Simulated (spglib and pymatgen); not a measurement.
```cif
data_Li4Ni4O16Sb4
_chemical_formula_sum 'Li4 Ni4 Sb4 O16'
_space_group_name_H-M_alt 'Imma'
_space_group_IT_number 74
_space_group_name_Hall '-I 2b 2'
_cell_length_a 6.05659
_cell_length_b 6.21169
_cell_length_c 8.63106
_cell_angle_alpha 90.000
_cell_angle_beta 90.000
_cell_angle_gamma 90.000
loop_
_atom_site_label
_atom_site_type_symbol
_atom_site_symmetry_multiplicity
_atom_site_Wyckoff_symbol
_atom_site_fract_x
_atom_site_fract_y
_atom_site_fract_z
_atom_site_occupancy
Li1 Li 4 e 0.00000 0.25000 0.35730 1
Ni1 Ni 4 d 0.25000 0.25000 0.75000 1
Sb1 Sb 4 a 0.00000 0.00000 0.00000 1
O1 O 8 i 0.22620 0.75000 0.00220 1
O2 O 8 h 0.00000 0.52030 0.22750 1
```

List the strongest reflections for Co Kα radiation (λ = 1.79026 Å).

Simulated powder pattern, Co Kα, λ = 1.79026 Å (kinematic, ideal powder, no thermal factors, no anomalous dispersion; the 30 strongest lines at most, above 1 %, up to 2θ = 90°):

```
2θ (°)  d (Å)  I/Imax (%)    hkl
------  -----  ----------  -----
20.45   5.042          28  (011)
20.80   4.958         100  (101)
23.94   4.316         6.6  (002)
34.39   3.028         3.4  (200)
39.77   2.632          36  (121)
40.11   2.611         5.7  (013)
40.30   2.599          16  (103)
40.34   2.596         9.8  (211)
41.60   2.521          16  (022)
42.34   2.479          15  (202)
48.77   2.168          39  (220)
49.02   2.158          19  (004)
53.37   1.993          10  (123)
53.83   1.977         3.3  (213)
54.18   1.966         5.8  (301)
55.03   1.937         3.2  (222)
64.54   1.677         3.6  (231)
65.22   1.661          11  (321)
65.26   1.660         5.9  (105)
65.59   1.653         2.9  (303)
70.40   1.553         6.5  (040)
71.64   1.529          24  (224)
72.48   1.514         5.9  (400)
74.32   1.482         6.1  (141)
75.38   1.464         6.6  (125)
75.69   1.459         5.1  (323)
84.36   1.333         4.2  (143)
85.72   1.316         5.3  (242)
87.09   1.299         2.9  (206)
87.20   1.298         5.4  (422)
```

The structure is the DFT-relaxed one (GGA, GGA+U or r2SCAN) of Materials Project entry mp-756254. Analysis: spglib and pymatgen, 0.01 Å.
